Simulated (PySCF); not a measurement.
Gas-phase reaction: 2 Se(CH₃)₂ + C ⇌ 2 H₂Se + C₅H₈ (cyclic)

Method: PySCF energies (xtb for GFN2) plus ideal-gas RRHO corrections (1 bar). † marks an energy on the PBE0/def2-TZVP geometry and frequencies; other levels use their own. MP2 freezes the core. 6-31G* has spherical d functions here. Open shells (unrestricted): C (multiplicity 3, electronic degeneracy 9); the rest are closed-shell singlets. GFN2 has no spin-polarisation term. Spin-orbit splitting is ignored; it lowers the true energy and changes the entropy of C. B3LYP is the form with VWN-RPA correlation. Se: all electrons, no relativistic terms. MP2 isn't extrapolated to the basis-set limit; its ΔH°(298 K) is -673.9 kJ in def2-SVP and -624.3 kJ in def2-TZVPP. The harmonic model lacks anharmonicity and excited electronic states, which grow with temperature; levels with a mode under 35 cm⁻¹ are left out. Internal rotation in Se(CH₃)₂ is treated as a harmonic vibration of one conformer, which makes the entropy rough.

```tsv
level	ΔE electronic, kJ	ΔH°(298 K), kJ	ΔS°(298 K), J/K	ΔG°(1000 K), kJ
B3LYP/6-31G*	-591	-609	-31	-569
BLYP/def2-TZVP†	-604	-620	-30	-580
GFN2-xTB	-863	-882	-32	-840
HF/def2-TZVP†	-440	-456	-30	-416
M06-2X/def2-TZVP†	-596	-612	-30	-573
MP2/def2-SVP†	-658	-674	-30	-634
PBE/def2-SVP	-679	-695	-30	-655
PBE/def2-TZVP†	-643	-659	-30	-619
PBE0/def2-TZVP	-627	-643	-30	-604
ωB97X-V/def2-TZVP†	-609	-625	-30	-585
```
ΔH° is lowest at GFN2-xTB and highest at HF/def2-TZVP†. No reference value is set beside these.
